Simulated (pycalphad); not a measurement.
Computed with pycalphad from the COST 507 light-alloy database (1999), at 1 atm. The database dates from 1999; later assessments differ in places, in temperatures and in the compounds included. Amounts are mole fractions of atoms.

Task: Give the equilibrium state of Al-1.417Fe-2.927Mn (wt.%) at 650 K.

Result: fcc, fraction 0.849, with <0.01 Fe, 0.01 Mn wt.%; AL6MN, fraction 0.151, with 8.3 Fe, 17.1 Mn wt.%.

Task: Give the equilibrium state of Al-1.417Fe-2.927Mn (wt.%) at 950 K.

Result: liquid, fraction 0.928, with 0.83 Fe, 1.6 Mn wt.%; AL6MN, fraction 0.072, with 8.0 Fe, 17.4 Mn wt.%.

Database names, with the compositions (at.%) that they take in these runs: AL6MN: Al 86 Mn 9 Fe 4.
